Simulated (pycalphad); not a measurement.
All values are pycalphad results on the COST 507 light-alloy database (1999) (1 atm), not direct measurements. These are 1990s assessments: newer ones move some temperatures and phases. Amounts are mole fractions of atoms.

### Question
Give the equilibrium state of Sn-3.4Zr (at.%) at 800 K.

### Answer
liquid, fraction 0.957, with 2.1 Zr at.%; SN2ZR, fraction 0.043, with 33.3 Zr at.%.

### Question
Give the equilibrium state of Sn-3.4Zr (at.%) at 500 K.

### Answer
```
T = 500.00 K, P = 101325 Pa, N = 1 mol of atoms
G = -34229 J/mol, H = -2288 J/mol, S = 63.88 J/(mol K)  (SER reference)
chemical potentials (J/mol): Sn -27180, Zr -234503
phase             fraction      x(Sn)      x(Zr)
BCT_A5              0.8980     1.0000       none
SN2ZR               0.1020     0.6667     0.3333
```

Database names, with the compositions (at.%) that they take in these runs: SN2ZR: Sn 67 Zr 33. BCT_A5 is bct (Sn). An entry "none" or "no" means that the model of the phase leaves that element out.
